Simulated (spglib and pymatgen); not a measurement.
```cif
data_Cl6Er2
_chemical_formula_sum 'Er2 Cl6'
_space_group_name_H-M_alt 'P63/mmc'
_space_group_IT_number 194
_space_group_name_Hall '-P 6c 2c'
_cell_length_a 9.63010
_cell_length_b 9.63010
_cell_length_c 3.53264
_cell_angle_alpha 90.000
_cell_angle_beta 90.000
_cell_angle_gamma 120.000
loop_
_atom_site_label
_atom_site_type_symbol
_atom_site_symmetry_multiplicity
_atom_site_Wyckoff_symbol
_atom_site_fract_x
_atom_site_fract_y
_atom_site_fract_z
_atom_site_occupancy
Er1 Er 2 d 0.66667 0.33333 0.25000 1
Cl1 Cl 6 h 0.21674 0.43348 0.25000 1
```

Q: Which lines does a powder of this crystal give with Fe Kα radiation (λ = 1.93735 Å)?

A: Simulated powder pattern, Fe Kα, λ = 1.93735 Å (kinematic, ideal powder, no thermal factors, no anomalous dispersion; the 30 strongest lines at most, above 1 %, up to 2θ = 90°):

```tsv
2θ (°)	I/Imax (%)	hkl
13.34	100	(1 0 -1 0)
23.21	70	(1 1 -2 0)
26.86	32	(2 0 -2 0)
34.65	16	(1 0 -1 1)
40.78	8.9	(3 0 -3 0)
42.12	51	(2 0 -2 1)
47.45	15	(2 2 -4 0)
48.64	41	(2 1 -3 1)
49.52	12	(3 1 -4 0)
52.64	5.2	(3 0 -3 1)
60.08	30	(3 1 -4 1)
60.83	5.8	(3 2 -5 0)
64.32	11	(4 1 -5 0)
65.30	9.6	(4 0 -4 1)
66.52	4.1	(0002)
68.19	3.3	(1 0 -1 2)
70.31	4.4	(3 2 -5 1)
71.49	7.6	(1 1 -2 2)
73.11	4.0	(2 0 -2 2)
74.25	8.8	(3 3 -6 0)
75.85	2.5	(4 2 -6 0)
79.92	4.9	(5 0 -5 1)
80.59	3.0	(5 1 -6 0)
81.05	3.1	(3 0 -3 2)
84.60	3.8	(4 2 -6 1)
85.72	6.1	(2 2 -4 2)
87.26	4.9	(3 1 -4 2)
88.36	1.4	(6 0 -6 0)
89.24	13	(5 1 -6 1)
89.90	1.3	(4 3 -7 0)
```

Coordinates from mp-863029 of the Materials Project (computed, not measured). By spglib and pymatgen, symprec 0.01 Å.
